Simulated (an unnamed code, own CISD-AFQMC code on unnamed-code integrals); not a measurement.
H3AlB, SMILES `[BH-][AlH2]` (near-degenerate singlet) (charge -1, multiplicity 1). This singlet lies within 0.05 eV of the relaxed triplet at the level frozen-core CCSD(T)/aug-cc-pVTZ // PBE0-D3(BJ)/def2-TZVPD (unnamed code).

Cartesian coordinates (Å):
SMILES: [BH-][AlH2]
```xyz
5

B      1.2845    -0.1166    -0.0219
Al    -0.6789     0.0624     0.0108
H      2.4783    -0.2229    -0.0545
H     -1.4170     1.4790     0.2893
H     -1.6668    -1.2018    -0.2237
```
Charge -1, spin multiplicity 1.

Frozen-core correlation energies in aug-cc-pVDZ at a geometry from PBE0-D3(BJ)/def2-TZVPD, on an HF energy of -268.24537 Ha (<S^2> = 0.00, restricted and unstable towards unrestricted orbitals). Wave-function levels are from the unnamed code, the walk from an own CISD-AFQMC code on the unnamed code integrals (time step 0.005/Ha, trial state from CCSD amplitudes, largest double 0.09).

| level | correlation energy (mHa) |
|---|---|
| MP2 | -168.6 |
| CCSD | -208.3 |
| CCSD(T) | -216.2 |
| CCSDT(Q) | -218.4 |

What correlation energy does phaseless AFQMC give, and where does it lie among these levels?

-217.6 ± 0.2 mHa (one standard error). AFQMC minus each level: MP2 -49.0 mHa, CCSD -9.4 mHa, CCSD(T) -1.4 mHa, CCSDT(Q) +0.7 mHa.
